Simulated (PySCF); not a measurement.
Gas-phase reaction: SnH3Cl + SnCl3 + H → 2 SnH2Cl2

Method: PySCF energies plus ideal-gas RRHO corrections (1 bar). † marks an energy on the PBE0/def2-TZVP geometry and frequencies; other levels use their own. CCSD(T) freezes the core. Open shells (unrestricted): SnCl3 (multiplicity 2), H (multiplicity 2); the rest are closed-shell singlets. B3LYP is the form with VWN-RPA correlation. Sn: scalar-relativistic def2 core potential, no spin-orbit coupling. SnH3Cl, SnCl3, SnH2Cl2: computed as isolated molecules; such fragments, hydroxides, amides, oligomers or adducts are transient or little studied in the gas. CCSD(T) isn't extrapolated to the basis-set limit. The harmonic model lacks anharmonicity and excited electronic states, which grow with temperature; levels with a mode under 35 cm⁻¹ are left out. Soft modes under 120 cm⁻¹ make the harmonic entropy rough for SnCl3, SnH2Cl2.

```csv
level,"ΔE electronic, kJ","ΔH°(298 K), kJ","ΔS°(298 K), J/K","ΔG°(600 K), kJ"
B3LYP/def2-TZVP†,-292,-278,-113,-209
CCSD(T)/def2-SVP†,-303,-289,-113,-220
HF/def2-TZVP†,-246,-232,-113,-163
PBE/def2-TZVP†,-279,-265,-113,-196
PBE0/def2-SVP†,-290,-276,-113,-208
PBE0/def2-TZVP,-294,-280,-113,-211
r2SCAN/def2-TZVP†,-292,-278,-113,-209
LDA/def2-TZVP†,-319,-305,-113,-236
```
ΔH° is lowest at LDA/def2-TZVP† and highest at HF/def2-TZVP†. No reference value is set beside these.
